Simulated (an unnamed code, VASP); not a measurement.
**Pb2C in two plane-wave programs**

One calculation is typed for both programs; each brings its own data sets. How far apart do they land? The cell is generated by rule, not measured, and may not be a known phase. Of the first pair: The two relaxations start from unlike cells of this crystal (the structure described is the unnamed code's start), so only their ends are compared.

Program: the unnamed code. Level of theory: plane waves, with VASP 6.6.1 beside it; PBEsol. Results are calculated unless marked as measured.

### Step 1. Set-up

It takes space group Fm-3m (No. 225, cubic). Conventional cell: a = 5.964 Å, b = 5.964 Å, c = 5.964 Å, α = 90.00°, β = 90.00°, γ = 90.00°. Nearest to C lie 8 Pb at 2.58 Å. Nearest to Pb lie 4 C at 2.58 Å. Farther neighbours are not listed.

### Step 2. The unnamed code: relaxation of cell and atoms, PBEsol, pair 1

The unnamed code runs on its default PAW (the set named soft_2) files.

The relaxed volume is the usual yardstick between codes: in a stiff, nearly cubic crystal its relative difference is about their pressure difference at one cell divided by the bulk modulus.

Contents of input.yaml:

```yaml
crystal:
  lattice:
    - [0.0, 2.9819, 2.9819]
    - [2.9819, 0.0, 2.9819]
    - [2.9819, 2.9819, 0.0]
  atoms:
    - { symbol: C, position: [0.0, 0.0, 0.0] }
    - { symbol: Pb, position: [0.25, 0.25, 0.25] }
    - { symbol: Pb, position: [0.75, 0.75, 0.75] }
kpoints:
  mp_grid: { grid: [6, 6, 6] }
hamiltonian:
  xc: pbesol
scf:
  occupations: { method: gaussian, width: 0.1 }
output:
  forces: true
  stress: true
  eigenvalues: true
relax:
  adjacent_minimum: "off"
  f_tol: 0.05
  max_steps: 80
  cell: { stress_tol: 0.5 }
```

Launch:

```bash
$ dft run input.yaml --threads 4 --pin off --max-ram 7168MiB --backend cpu --events-out ev --progress --plain --runs-dir out
```

Numbers of over 12 decimals in the logs are rounded to 6 here.

The log of the run:

```text
The last accepted step is kept in <dir> (removed where the run ends without a failure and the disk answers)
Engine: dft, aarch64-unknown-linux-gnu
Pseudopotentials: kind: paw
Pseudopotential: C, paw, valence charge 4, recommended cutoff 420 eV (normal), C.paw
Pseudopotential: Pb, paw, valence charge 14, recommended cutoff 420 eV (normal), Pb.paw
Functional definition: PBEsol
  exchange = pbesol_x
  correlation = pbesol_c
Crystal: 3 atoms, lattice volume = 53.028 Å³
Basis set: ecut = 420 eV, 1037 PW (Γ), exchange–correlation on 60×60×60 points (8 copies of the dense FFT grid, shifted against one another)
Bands: 20, of which v1, the nominal top of the filled ones, is band 16 counted from 1 (15 counted from 0)
Symmetry: 48 space group operations
Space group: Fm-3m (ITA 225), of the structure as read, at distance tolerance 3.8e-5 Å
k-points: 16 of 216
Non-local potential: C, projectors of the file, l = 0: 2, l = 1: 2, l = 2: 1
Non-local potential: Pb, projectors of the file, l = 0: 2, l = 1: 2, l = 2: 2, l = 3: 2
PAW form: soft (Blöchl's): semilocal exchange-correlation on the pseudo side does not see the compensation charge
PAW frozen core: C, regenerated for the run's functional, and the local potential with it (the file was generated under x = pbe(κ = 0.804, μ = 0.219515), c = pbe(β = 0.066725))
PAW frozen core: Pb, regenerated for the run's functional, and the local potential with it (the file was generated under x = pbe(κ = 0.804, μ = 0.219515), c = pbe(β = 0.066725))
PAW one-centre angular grid: C, 110 points (default); XC on 64 Gauss nodes
PAW one-centre angular grid: Pb, 590 points (default); XC on 64 Gauss nodes
Initial density: superposition of atomic densities (neutral atoms: chi_scale 0, normalization atom), corrected by the library's trained network
Initial wavefunctions: pseudopotential atomic-orbital guess
Functional: x = pbesol(κ = 0.804, μ = 0.123457), c = pbesol(β = 0.046)
SCF iter   1: F=—  HF=-23751.331998 eV  |F-HF|=—  |Δ(HF+E_count)|=         —  Δρ=6.09e-3  dr2=2.58e-2  ethr=1.77e-3  ⟨swp⟩=6.4  Hψ=1674  notcnv=0
preconditioner: auto → none  [insulator: Δε(μ)=0.230 eV  Ē_g=16.032 eV  σ=0.100 eV  W_gap=0.63  n_scr=14 (ndim 8)  ℏωp=28.8 eV  f_vac=0.000  D(μ)=0.44/eV (n_scr^D=0)  ε∞_Penn≈4.2]
SCF iter   2: F=—  HF=-23751.325775 eV  |F-HF|=—  |Δ(HF+E_count)|=   6.22e-3  Δρ=1.91e-3  dr2=2.23e-3  ethr=8.07e-5  ⟨swp⟩=1.3  Hψ=458  notcnv=0
SCF iter   3: F=—  HF=-23751.325347 eV  |F-HF|=—  |Δ(HF+E_count)|=   4.28e-4  Δρ=1.84e-4  dr2=1.01e-5  ethr=6.97e-6  ⟨swp⟩=2.0  Hψ=393  notcnv=0
SCF iter   4: F=—  HF=-23751.325355 eV  |F-HF|=—  |Δ(HF+E_count)|=   8.02e-6  Δρ=3.56e-5  dr2=3.72e-7  ethr=3.14e-8  ⟨swp⟩=2.1  Hψ=583  notcnv=0
iter 5 did not close the SCF: its close was put off for the readings that it lacked (scf_convergence_deferred on its scf_iter line)
SCF iter   5: F=-23751.325355 eV  HF=-23751.325355 eV  |F-HF|=4.93e-8  |Δ(HF+E_count)|=   9.79e-8  Δρ=1.06e-5  dr2=5.34e-8  ethr=1.16e-9  ⟨swp⟩=2.0  Hψ=576  notcnv=0
SCF iter   6: F=-23751.325355 eV  HF=-23751.325355 eV  |F-HF|=3.97e-10  |Δ(HF+E_count)|=   2.47e-8  Δρ=1.45e-6  dr2=9.58e-10  ethr=1.67e-10  ⟨swp⟩=4.7  Hψ=1616  notcnv=0
SCF 1 converged in 6 iterations: F = -23751.325355 eV  dr2 = 9.58e-10
  greatest PAW one-centre occupation: 0.978 electrons in one spin orbital (limit 2), on the Pb atom at site 2 (counted from 0), in its partial waves of l = 2
relax step   1: F+E_penalty+E_count = -23751.32535516 eV  Δ(F+E_penalty+E_count) = +0.000e0 eV  max|allowed force component| = 4.934e-17 eV/Å  Δτ_max = 0.0000 Å  P = +29.018 GPa  Ω = 53.028 Å³  (6 SCF iters, dr2 threshold 1.00e-7 eV, accepted)
[...]
relax step   5: F+E_penalty+E_count = -23752.41297477 eV  Δ(F+E_penalty+E_count) = -2.166e-2 eV  max|allowed force component| = 3.146e-16 eV/Å  Δτ_max = 0.0000 Å  P = +0.735 GPa  Ω = 67.527 Å³  stress off target by 7.35e-1 GPa  SCF on the basis re-selected at this cell (its energy is not comparable with the rows above)  (6 SCF iters)
[...]
relax step   6: F+E_penalty+E_count = -23752.41430655 eV  Δ(F+E_penalty+E_count) = -1.332e-3 eV  max|allowed force component| = 2.097e-16 eV/Å  Δτ_max = 0.0000 Å  P = +0.021 GPa  Ω = 68.263 Å³  energy of the carried Pulay correction = -3.923e-4 eV  (6 SCF iters, dr2 threshold 3.00e-7 eV, accepted)
[...]
relax step   7: F+E_penalty+E_count = -23752.41463111 eV  Δ(F+E_penalty+E_count) = -3.246e-4 eV  max|allowed force component| = 2.405e-16 eV/Å  Δτ_max = 0.0000 Å  P = +0.021 GPa  Ω = 68.263 Å³  stress off target by 2.05e-2 GPa  SCF on the basis re-selected at this cell (its energy is not comparable with the rows above)  (7 SCF iters)
basis re-selected at this cell: Δ(F+E_penalty+E_count) = -3.246e-4 eV, ΔP = -0.000 GPa vs the last step (what re-selecting the basis moved, of the pressure what is left beyond the Pulay correction that the steps carried, after the strain that the cell walked since its last selection, with what the two solves' SCF thresholds leave and, on support functions, any second-order correction that the steps lacked; it is no m [...]
SCF converged after 7 iterations
Free energy (F): -23752.414631 eV
Harris-Foulkes:  -23752.414631 eV  (|F-HF|=1.09e-11)
Internal energy: -23752.408512 eV  (E = F + TS)
E sigma→0 (E₀):  -23752.411571 eV
Entropy (-TS):   -0.006120 eV (-2.040 meV/atom)
Fermi energy:    10.768613 eV
--- Per-component energies (eV) ---
  E_band       = -66.939274
  E_kinetic    = 656.302945
  E_local      = -2147.387143  (includes V_loc(G=0)·N_el)
  E_nonlocal   = 731.825618
  E_hartree    = 844.361856
  E_xc         = -484.218924
  E_vxc        = -322.714864  (∫ρ·V_xc dr)
  E_paw        = -20604.012676  (= ΣΔE_a)
  E_vpaw       = -673.689624  (= ΣTr[D̂ρ^β])
  E_aug_tail   = 0.000088  (compensation charges beyond the density's cutoff)
  E_ewald      = -2749.425609
  E_core_change = 0.145334  (= ΣΔE_core)
  E_smearing   = -0.006120  (= −TS)
  E_closure    = 0.000000  (closes the sum)
  Σ components = -23752.414631   (vs F -23752.414631, Δ=0.00e0)
--- Forces (eV/Å), atoms counted from 1 ---
  atom   1  C     -0.00000000     0.00000000     0.00000000
  atom   2  Pb    -0.00000000    -0.00000000    -0.00000000
  atom   3  Pb    -0.00000000     0.00000000     0.00000000
  max |Σ_I F_I| component: 1.85e-16 eV/Å
--- Stress (GPa, compression-positive) ---
        0.020512      -0.000000      -0.000000
       -0.000000       0.020512      -0.000000
        0.000000      -0.000000       0.020512
  P = ⅓ Tr σ = 0.0205 GPa (0.205 kbar)
--- Band table (eV; the first three rows and the last of 16) ---
  k-point 0: bands = [... 12 lower, 6.0506, 9.3466, 9.3466, 9.3466, 10.2283, 10.2283, 10.2283, 15.4649]
  k-point 1: bands = [... 12 lower, 5.1022, 8.8910, 8.8910, 9.1638, 10.8433, 10.8433, 11.9754, 14.7302]
  k-point 2: bands = [... 12 lower, 4.3621, 8.4760, 8.4760, 10.1598, 11.3561, 11.3561, 12.6307, 14.8186]
  k-point 15: bands = [... 12 lower, 2.4991, 6.0405, 8.4704, 9.7727, 11.0821, 12.5759, 14.2094, 15.3297]
--- Relaxed structure (5 steps of the walk, 5 accepted, 2 SCFs on fresh bases) ---
  F+E_penalty+E_count = -23752.41463111 eV   max|allowed force component| = 2.405e-16 eV/Å   (the final SCF, on the basis selected at the relaxed cell)
  cell:  # Å, volume = 68.2630 Å³
    - [0, 3.243782, 3.243782]
    - [3.243782, 0, 3.243782]
    - [3.243782, 3.243782, 0]
  atoms:
    - { symbol: C, position: [0, 0, 0] }
    - { symbol: Pb, position: [0.25, 0.25, 0.25] }
    - { symbol: Pb, position: [0.75, 0.75, 0.75] }
```

Run time: 2.8 s. Hardware: 4 threads of Arm Neoverse V2, shared host; peak memory 0.35 GiB.

The column dr2 measures how far the density is from self-consistency, as an energy; F and HF (Harris–Foulkes) agree once it is small.

### Step 3. VASP: relaxation of cell and atoms, PBEsol, pair 1

Its own start cell and the same functional, mesh and smearing now go to VASP, with its own data sets.

Lines of VASP's logs that name or quote its potential files are left out.

Contents of INCAR:

```
SYSTEM = Pb2C
PREC = Accurate
ENCUT = 600
EDIFF = 1E-07
NELM = 120
ISMEAR = 0
SIGMA = 0.1
LREAL = .FALSE.
ALGO = Normal
GGA = PS
NBANDS = 22
LORBIT = 11
LWAVE = .FALSE.
LCHARG = .FALSE.
ISIF = 3
IBRION = 2
NSW = 80
EDIFFG = -0.005
LASPH = .TRUE.
GGA_COMPAT = .FALSE.
NELMIN = 4
KPAR = 2
```

Contents of POSCAR:

```
Pb2C
1.0
    0.0000000000      3.2434943941      3.2434943941
    3.2434943941      0.0000000000      3.2434943941
    3.2434943941      3.2434943941      0.0000000000
C Pb
1 2
Direct
    0.0000000000      0.0000000000      0.0000000000
    0.2500000000      0.2500000000      0.2500000000
    0.7500000000      0.7500000000      0.7500000000
```

Contents of KPOINTS:

```
Automatic mesh
0
Gamma
6 6 6
0 0 0
```

Potentials, in the order of the species: C and Pb_d (PBE family, release 64).

Launch:

```bash
$ mpirun -np 2 vasp_std
```

The log of the run:

```text
[banner, memory and clock lines left out]
running    2 mpi-ranks, on    1 nodes
 distrk:  each k-point on    1 cores,    2 groups
 distr:  one band on    1 cores,    1 groups

 POSCAR found type information on POSCAR C Pb
 POSCAR found :  2 types and       3 ions
|                                                                             |
|               ----> ADVICE to this user running VASP <----                  |
|                                                                             |
|     You enforced a specific xc type in the INCAR file but a different       |
|     [... a line on the potential file left out ...]
|     I HOPE YOU KNOW WHAT YOU ARE DOING!                                     |
|                                                                             |

 LDA part: xc-table for (Slater+PW92), standard interpolation
 POSCAR, INCAR and KPOINTS ok, starting setup
 FFT: planning ... GRIDC
 FFT: planning ... GRID_SOFT
 FFT: planning ... GRID
 WAVECAR not read
 entering main loop
       N       E                     dE             d eps       ncg     rms          rms(c)
DAV:   1     0.333438718662E+03    0.33344E+03   -0.17569E+04   704   0.197E+03
DAV:   2     0.150927574551E+02   -0.31835E+03   -0.30921E+03   710   0.446E+02
DAV:   3    -0.131287764623E+02   -0.28222E+02   -0.26564E+02   904   0.152E+02
DAV:   4    -0.145568838326E+02   -0.14281E+01   -0.14122E+01   806   0.343E+01
DAV:   5    -0.146274803606E+02   -0.70597E-01   -0.70589E-01   930   0.747E+00    0.514E+00
DAV:   6    -0.137618375858E+02    0.86564E+00   -0.30613E+00  1022   0.151E+01    0.313E+00
DAV:   7    -0.135086264509E+02    0.25321E+00   -0.59353E-01   932   0.512E+00    0.123E+00
DAV:   8    -0.135035430228E+02    0.50834E-02   -0.25826E-01   728   0.209E+00    0.510E-01
DAV:   9    -0.134923775614E+02    0.11165E-01   -0.17253E-02   862   0.103E+00    0.115E-01
DAV:  10    -0.134930906088E+02   -0.71305E-03   -0.27857E-03   940   0.468E-01    0.138E-01
DAV:  11    -0.134926311446E+02    0.45946E-03   -0.65460E-04  1084   0.175E-01    0.264E-02
DAV:  12    -0.134926425113E+02   -0.11367E-04   -0.22845E-04   766   0.649E-02    0.116E-02
DAV:  13    -0.134926417780E+02    0.73329E-06   -0.67192E-06   900   0.201E-02    0.914E-03
DAV:  14    -0.134926394800E+02    0.22981E-05   -0.43109E-06   832   0.163E-02    0.303E-03
DAV:  15    -0.134926393744E+02    0.10559E-06   -0.64683E-07   770   0.670E-03    0.754E-04
DAV:  16    -0.134926394066E+02   -0.32180E-07   -0.72940E-08   428   0.200E-03
   1 F= -.13492639E+02 E0= -.13489612E+02  d E =-.134926E+02
 curvature:   0.00 expect dE= 0.000E+00 dE for cont linesearch  0.000E+00
 trial: gam= 0.00000 g(F)=  0.442E-49 g(S)=  0.171E-04 ort = 0.000E+00 (trialstep = 0.100E+01)
 search vector abs. value=  0.171E-04
 bond charge predicted
       N       E                     dE             d eps       ncg     rms          rms(c)
DAV:   1    -0.134929232814E+02   -0.28391E-03   -0.90031E-03   830   0.157E+00    0.869E-02
DAV:   2    -0.134926850740E+02    0.23821E-03   -0.52268E-04   838   0.390E-01    0.320E-02
DAV:   3    -0.134926471416E+02    0.37932E-04   -0.16772E-04   902   0.208E-01    0.302E-03
DAV:   4    -0.134926464707E+02    0.67090E-06   -0.37633E-06   760   0.189E-02    0.182E-03
DAV:   5    -0.134926458325E+02    0.63818E-06   -0.40016E-07   672   0.460E-03    0.847E-04
DAV:   6    -0.134926454144E+02    0.41815E-06   -0.20856E-07   564   0.661E-03    0.538E-04
DAV:   7    -0.134926453936E+02    0.20736E-07   -0.68758E-08   388   0.506E-03
   2 F= -.13492645E+02 E0= -.13489647E+02  d E =-.598706E-05
 trial-energy change:   -0.000006  1 .order   -0.000006   -0.000017    0.000005
 step:   0.7685(harm=  0.7685)  dis= 0.00000  next Energy=   -13.492646 (dE=-0.658E-05)
 reached required accuracy - stopping structural energy minimisation
```

Hardware: 2 MPI ranks of Intel Xeon Platinum 8259CL at 2.50GHz (Skylake/Cascade Lake), shared host.

From OUTCAR (step 3):

```text
ion  position               nearest neighbor table
   1  0.000  0.000  0.000-   3 2.81   3 2.81   3 2.81   2 2.81   3 2.81   2 2.81   2 2.81   2 2.81

  LATTYP: Found a face centered cubic cell.
 ALAT       =     6.4869887882

 Subroutine GETGRP returns: Found 48 space group operations
 (whereof 48 operations were pure point group operations)

The static configuration has the point symmetry O_h .

 Found     16 irreducible k-points:

   k-points           NKPTS =     16   k-points in BZ     NKDIM =     16   number of bands    NBANDS=     22

   dimension x,y,z NGX =    40 NGY =   40 NGZ =   40
   dimension x,y,z NGXF=    80 NGYF=   80 NGZF=   80

   ENCUT  =  600.0 eV  44.10 Ry    6.64 a.u.   9.16  9.16  9.16*2*pi/ulx,y,z

   NELECT =      32.0000    total number of electrons

 k-points in reciprocal lattice and weights: Automatic mesh
   0.00000000  0.00000000  0.00000000       0.005
   0.16666667  0.00000000  0.00000000       0.037
   0.33333333  0.00000000  0.00000000       0.037
   0.50000000  0.00000000  0.00000000       0.019
   0.16666667  0.16666667  0.00000000       0.028
   0.33333333  0.16666667  0.00000000       0.111
   0.50000000  0.16666667  0.00000000       0.111
  -0.33333333  0.16666667  0.00000000       0.111
  -0.16666667  0.16666667  0.00000000       0.056
[...]
-0.33333333  0.33333333  0.16666667       0.111
  -0.33333333  0.50000000  0.16666667       0.056

 average (electrostatic) potential at core
       1 -48.6610       2 -90.2532       3 -90.2532

 E-fermi :   7.1854

 k-point     1 :       0.0000    0.0000    0.0000
  band No.  band energies     occupation
    ...
     15       5.7693      2.00000
     16       5.7693      2.00000
     17       6.6468      2.00000
     18       6.6468      2.00000
     19       6.6468      2.00000
     20      11.8830      0.00000
     21      11.8830      0.00000
     22      11.8830      0.00000

 k-point     2 :       0.1667    0.0000    0.0000
  band No.  band energies     occupation
    ...
     12       0.6432      2.00000
     13       1.5037      2.00000
     14       5.3129      2.00000
     15       5.3129      2.00000
     16       5.5818      2.00000
     17       7.2621      0.27821
     18       7.2621      0.27821
     19       8.3929      0.00000
     20      11.1469      0.00000
     21      11.3571      0.00000
    ...

 k-point     3 :       0.3333    0.0000    0.0000
  band No.  band energies     occupation
    ...
     12      -1.0979      2.00000
     13       0.7717      2.00000
     14       4.8981      2.00000
     15       4.8981      2.00000
     16       6.5733      2.00000
     17       7.7745      0.00000
     18       7.7745      0.00000
     19       9.0506      0.00000
     20      11.2362      0.00000
     21      11.2362      0.00000
    ...

  Total       -0.0056746     -0.0056746     -0.0056746      0.0000000      0.0000000      0.0000000
  in kB       -0.1331005     -0.1331005     -0.1331005      0.0000000      0.0000000      0.0000000
  external PRESSURE =      -0.1331005 kB  Pullay stress =       0.0000000 kB

  energy-cutoff  :      600.00
  volume of cell :       68.31
      direct lattice vectors                 reciprocal lattice vectors
     0.000000000  3.244477082  3.244477082    -0.154108039  0.154108039  0.154108039
     3.244477082  0.000000000  3.244477082     0.154108039 -0.154108039  0.154108039
     3.244477082  3.244477082  0.000000000     0.154108039  0.154108039 -0.154108039

 POSITION                                       TOTAL-FORCE (eV/Angst)
 -----------------------------------------------------------------------------------
      0.00000      3.24448      3.24448        -0.000000     -0.000000     -0.000000
      1.62224      1.62224      1.62224        -0.000000     -0.000000     -0.000000
      4.86672      4.86672      4.86672         0.000000      0.000000      0.000000
 -----------------------------------------------------------------------------------
    total drift:                               -0.000000     -0.000000      0.000000

  FREE ENERGIE OF THE ION-ELECTRON SYSTEM (eV)
  ---------------------------------------------------
  free  energy   TOTEN  =       -13.4926453936 eV

  energy  without entropy=      -13.4866476715  energy(sigma->0) =      -13.48964653

 reached required accuracy - stopping structural energy minimisation

 total charge
# of ion       s       p       d       tot
------------------------------------------
    1        0.996   1.094   0.000   2.091
    2        1.409   0.715   9.828  11.952
    3        1.409   0.715   9.828  11.952
--------------------------------------------------
tot          3.815   2.524  19.656  25.994

[... 3 further parts left out ...]
```

CONTCAR:

```
Pb2C
   1.00000000000000
     0.0000000000000000    3.2444770819783733    3.2444770819783733
     3.2444770819783733    0.0000000000000000    3.2444770819783733
     3.2444770819783733    3.2444770819783733    0.0000000000000000
  C               Pb
     1     2
Direct
     1.0000000000000000    0.0000000000000000    0.0000000000000000
     0.2500000000000000    0.2500000000000000    0.2500000000000000
     0.7500000000000000    0.7500000000000000    0.7500000000000000
```

### Step 4. Comparison

Known differences besides the potentials themselves: the cutoff is 420 eV in the unnamed code and 600 eV in VASP; the unnamed code makes its cores anew for this functional, VASP keeps those of its PBE data sets; the unnamed code adds a Pulay correction to the stress that steers its cell, VASP none. Total energies have different zeros and are not compared.

Compared:

```csv
quantity,unnamed code,VASP,difference
volume (Å³),68.26,68.31,-0.06 %
"edge a after relaxation, in the typed setting (Å)",4.587,4.588,-0.02 %
```

(Part 1 of 2 ends here.)

[Lines on the potential files, build, host, timing and source positions are cut from VASP's logs without a mark.]

[Logs are printed without paths, hosts, clocks, repeated set-up lines and the standing remarks that a program may print on its own settings, such as how far it seeks lower states.]

[Hosts, paths, dates, database ids (printed as entryN), source tags and the programs' standing remarks are cut or masked in the printed files.]

[VASP runs that did not converge can be left out without a line of their own.]
